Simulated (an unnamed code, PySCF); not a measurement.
Process, species as SMILES: Br[Si](Br)Br → Br[Si]Br + Br atom (the Br-Si bond at the site shown breaks; other sites are not compared here)
Structures are relaxed separately at B3LYP-D3(BJ)/def2-TZVP in the unnamed code. Unstable Hartree-Fock reference: Br[Si]Br.

Property: bond dissociation energy (enthalpy at 298 K, with B3LYP-D3(BJ) rigid-rotor harmonic-oscillator terms from PySCF), in kcal/mol. Valence correlation only, unless marked. UHF or UKS for open shells. No spin-orbit coupling. The frozen core is the preceding noble-gas configuration, with the filled d and f shells of earlier blocks. Non-relativistic. FCI takes restricted orbitals. Basis-set limits of correlation are two-point, X^-3; Hartree-Fock from the larger set.

| level | program | bond dissociation energy (kcal/mol) |
|---|---|---|
| HF/6-31G | unnamed code | 20.3 |
| HF/6-31G* | unnamed code | 40.7 |
| HF/def2-QZVPPD | unnamed code | 43.5 |
| BLYP-D3(BJ)/def2-TZVPD | unnamed code + dftd3 | 51.7 |
| B3LYP-D3(BJ)/def2-TZVPD | unnamed code + dftd3 | 53.4 |
| PBE0-D3(BJ)/def2-TZVP | unnamed code + dftd3 | 59.3 |
| PBE0/def2-QZVPP | unnamed code | 57.3 |

Task: Predict the CCSD(T)/CBS(def2-TZVPP,def2-QZVPP) result (unnamed code).

Result: 54.9 kcal/mol, so PBE0/def2-QZVPP differs from it by 2.4 kcal/mol.
